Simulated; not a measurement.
A thermal frame of composition Si15P, cell Si60P4, held well above this temperature first [in the run: it was liquid; mean temperature 2075 K (target 2090 K); density 2.44 g/cm³; mean pressure 0.6 GPa against a target of 0], from MD with PBE at 2090 K. All values below come from PBE (plane waves, PAW).

| Property | Value |
|---|---|
| plane-wave cutoff | 420 eV |
| k-points | 3x3x3 mesh centred on Gamma |
| Fermi-Dirac width | 0.180 eV |
| spin | not polarised; no spin-orbit coupling |



```xyz
64
Lattice="10.7130 0.0000 0.0000 0.0000 10.7130 0.0000 0.0000 0.0000 10.7130" Properties=species:S:1:pos:R:3 pbc="T T T"
Si    -1.1119     7.5876     5.2681
Si    -4.0855     3.4590    18.2571
Si    -0.3636     1.0476    10.4624
Si     1.3295    25.2451     5.5026
Si     9.0828    13.9187   -11.5326
Si    -5.5374    -2.6069    -8.8988
Si    -0.7999    12.0848    -5.5155
Si     6.1320     0.9681    -8.0421
Si    10.0986     2.8229    -3.6498
Si    -2.7454    -0.6130     2.3810
Si    18.4767    -1.9497    11.0898
Si     2.3388    -0.3003    -3.5466
Si     2.9855    15.4752    -3.7702
Si     0.0848    -0.7911     5.5590
Si    -5.5520     1.5348     0.4383
Si     1.7100    27.9335     4.3058
Si     8.5542   -18.0719     1.6759
Si     4.4895     5.9803    11.0543
Si    -3.8557     3.7626    10.3522
Si    -2.1506    -8.9099    14.2292
Si    -8.8184     3.1522    22.2986
Si    10.7874    -8.3535    12.9109
Si    21.9873    15.6763     3.0248
Si    -6.7022     7.8309    25.8438
Si     2.4178    12.0050    10.1038
Si     4.5455    14.5525    11.9787
Si     9.8696     5.1367    -5.7488
Si    -0.0937     7.7364     2.9571
Si    -1.1222     9.8038    -1.7676
Si     7.9453    14.5918    15.4429
Si   -20.8137     0.0033    -8.5515
Si     0.2425     0.2711     7.7855
Si     6.0529   -11.1916     6.7126
Si    -5.2288    14.9868     5.4561
Si    -3.2233     9.0722     4.5352
Si    14.8904     3.1273    19.7785
Si    21.8380    19.0265    -1.3650
Si    19.4301    16.3247     7.4678
Si     6.2505     6.2064   -13.2727
Si    17.8881    -0.2445    -1.9760
Si    -2.3797     8.0713     7.3745
Si    -4.1779    -6.8477     2.7608
Si    13.4832     0.0440    33.2751
Si     4.3723    19.9167    10.2815
Si    14.0270    14.7246     4.0018
Si     1.2665     5.4213     0.2018
Si    10.0016    16.8047    -0.7862
Si    12.2645    12.0537    -6.3110
Si   -12.5815     5.8317     1.8500
Si     3.2435    -8.6212    13.6478
Si    -3.1725   -14.7057    14.4292
Si    14.8511    -1.7832     7.8203
Si    -3.0671    -4.4468   -10.6047
Si     6.1966    12.6506     5.2652
Si     2.7605    18.2432    10.7767
Si     5.1164    -4.7011     3.1712
Si    11.7747    -6.5713    -2.2099
Si     4.3993    11.4394    -2.3725
Si    14.3735    10.6592    -5.4852
Si    -7.8442    23.2628    17.0364
P      3.9799     6.0887    -2.0766
P      1.1305    17.9675     7.1022
P      8.2620    -9.1240    -2.3991
P     -0.2890    19.7985     1.0833
```

Q: Give the forces on atoms 7, 14, 19, 37, 56, 62 (eV/Å), the static pressure (no kinetic part).

A: 
| atom | Fx Fy Fz |
|---|---|
| Si7 | 1.121 -0.390 1.072 |
| Si14 | 0.164 -0.576 -0.331 |
| Si19 | -1.118 0.247 0.095 |
| Si37 | 1.668 -2.734 0.346 |
| Si56 | 0.202 -0.350 0.400 |
| P62 | -0.417 0.047 -0.196 |
- static pressure (no kinetic part): -2.94 GPa
